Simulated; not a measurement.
Band structure of SbPd (P1, 4 atoms in the cell).

```xyz
4
Lattice="4.1116 0.0000 0.0000 -2.0558 3.5607 0.0000 0.0000 0.0000 5.6411" Properties=species:S:1:pos:R:3 pbc="T T T"
Sb     0.0006     2.3950     1.4185
Sb     2.0829     1.1786     4.2369
Pd    -0.0014     0.0318     0.0344
Pd    -0.0263    -0.0447     2.7718
```

Method of the run: LDA (PW92), PAW files made with PBE (plane waves).

Settings: basis.ecutwfc = 30.9 Ry; kpoints.mp_grid.grid = 5 5 3; hamiltonian.xc = lda; hamiltonian.pseudopotentials = {kind: paw} (an earlier, softer set of the program's PAW files); scf.occupations.method = gaussian; scf.occupations.width = 0.0073 Ry; kpoints.band_path.npoints = 8.

The starting cell comes from a database of computed structures (which also holds hypothetical and non-ambient phases and stackings), without a prior relaxation at this level. Its atoms were displaced at random from the sites of space group no. 194. Spin-orbit coupling is off. Spin polarisation is off.

Levels in eV from the Fermi level, bands 30 to 37:
| point | 30 | 31 | 32 | 33 | 34 | 35 | 36 | 37 |
|---|---|---|---|---|---|---|---|---|
| Γ | -2.16 | -0.03 | 0.64 | 0.79 | 2.64 | 3.14 | 3.24 | 3.36 |
| M | -2.30 | -2.15 | -2.10 | -2.06 | -0.68 | 1.62 | 3.98 | 4.56 |
| K | -2.22 | -2.09 | -1.66 | -0.39 | -0.28 | 0.62 | 0.65 | 3.41 |
| A | -2.95 | -0.61 | -0.32 | 2.30 | 2.32 | 2.41 | 2.42 | 5.39 |
| L | -2.76 | -2.57 | -2.38 | 0.51 | 0.70 | 1.78 | 1.96 | 4.50 |
| H | -2.80 | -2.08 | -2.00 | -1.67 | -1.48 | 3.73 | 3.87 | 6.42 |

Bands cross the Fermi level along this path, so the cell is metallic at this level.

Keys are those of the program.
